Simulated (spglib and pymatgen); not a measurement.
Nb4VSe8 in P6₃/mmc

Space group P6₃/mmc (No. 194); a = b = 6.995 Å, c = 12.830 Å, α = β = 90.00°, γ = 120.00°

| atom | site | symmetry | x | y | z |
|---|---|---|---|---|---|
| Nb | 2b | -6m2 | 0.0000 | 0.0000 | 0.2500 |
| Nb | 6h | mm2 | 0.5078 | 0.0157 | 0.2500 |
| V | 2a | -3m. | 0.0000 | 0.0000 | 0.0000 |
| Se | 4f | 3m. | 0.6667 | 0.3333 | 0.1161 |
| Se | 12k | .m. | 0.1676 | 0.3352 | 0.1213 |

Q: Decompose the zone-centre vibrations into irreducible representations and say which are IR or Raman active.

A: Point group 6/mmm, 26 atoms in the primitive cell, 78 modes. Γ = 4A1g + 2A2g + 5B1g + B2g + 5E1g + 7E2g + A1u + 6A2u + 2B1u + 5B2u + 8E1u + 6E2u. Acoustic: A2u + E1u. IR active: 5A2u + 7E1u. Raman active: 4A1g + 5E1g + 7E2g. Silent: 2A2g + 5B1g + B2g + A1u + 2B1u + 5B2u + 6E2u. (Labels as in phonopy's character tables, standard setting.)

Structure: Materials Project mp-1209978, relaxed with DFT. By spglib and pymatgen, symprec 0.01 Å.
